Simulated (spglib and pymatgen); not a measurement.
Space group Cc (No. 9); a = 12.984 Å, b = 8.302 Å, c = 13.069 Å, α = γ = 90.00°, β = 108.81°

```
atom  site  symmetry       x       y       z
----  ----  --------  ------  ------  ------
Na      4a         1  0.2595  0.0746  0.4912
Na      4a         1  0.0422  0.6836  0.3307
In      4a         1  0.4110  0.5660  0.4878
In      4a         1  0.2276  0.4235  0.1827
Ge      4a         1  0.4719  0.7237  0.2385
Se      4a         1  0.0503  0.0049  0.6835
Se      4a         1  0.0461  0.2564  0.4293
Se      4a         1  0.3477  0.3059  0.3692
Se      4a         1  0.2450  0.2771  0.0124
Se      4a         1  0.0149  0.4571  0.1510
Se      4a         1  0.2788  0.7336  0.1921
```

Question: How many optical modes are there at Γ, of which symmetry, and which show in IR and Raman spectra?

Answer: Point group m, 22 atoms in the primitive cell, 66 modes. Γ = 33A' + 33A''. Acoustic: 2A' + A''. IR active: 31A' + 32A''. Raman active: 31A' + 32A''. Silent: none. (Labels as in phonopy's character tables, standard setting.)

Question: Which tensor components does the point group allow?

Answer: 
- Point group: m
- Centre of inversion: no
- Chiral (Sohncke) group: no
- Spontaneous polarisation: allowed, components x, z
- Dielectric tensor: 4 independent; non-zero ε11, ε22, ε33, ε13
- Piezoelectric tensor: 10 independent; non-zero d11, d12, d13, d15, d24, d26, d31, d32, d33, d35
- Elastic tensor: 13 independent; non-zero C11, C12, C13, C15, C22, C23, C25, C33, C35, C44, C46, C55, C66

(Cartesian frame: b along y, a along x; Voigt indices.)

Structure: Materials Project mp-1190429, relaxed with DFT. Worked out with spglib and pymatgen to 0.01 Å.
